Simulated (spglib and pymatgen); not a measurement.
An unreduced description of a crystal follows.

```xyz
6
Lattice="3.9129 3.9129 0.0000 0.0000 -3.9129 3.9129 3.9129 -3.9129 0.0000" Properties=species:S:1:pos:R:3 pbc="T T T"
Al     2.0333     0.8129     0.4742
Al     3.9897    -3.1000     2.4306
Al     5.9461    -1.1436     2.4306
Al     3.9897    -1.1436     0.4742
Dy     6.9243    -4.0782     3.4088
Dy     1.0551    -2.1218     1.4524
```

Determine the space group and list the independent atoms.

Cubic, point group m-3m, Pearson symbol cF24, cubic Laves (MgCu2 type) structure; the primitive cell holds 6 atoms. Sites, in one of the equivalent choices of origin:

Space group Fd-3m, origin choice 1 (No. 227); a = 7.8257 Å, b = 7.8257 Å, c = 7.8257 Å, α = 90.00°, β = 90.00°, γ = 90.00°

| atom | site | symmetry | x | y | z |
|---|---|---|---|---|---|
| Dy | 8b | -43m | 0.5000 | 0.5000 | 0.5000 |
| Al | 16c | .-3m | 0.1250 | 0.1250 | 0.1250 |

Structure: Materials Project mp-803, relaxed with DFT. Analysis: spglib and pymatgen, 0.01 Å.
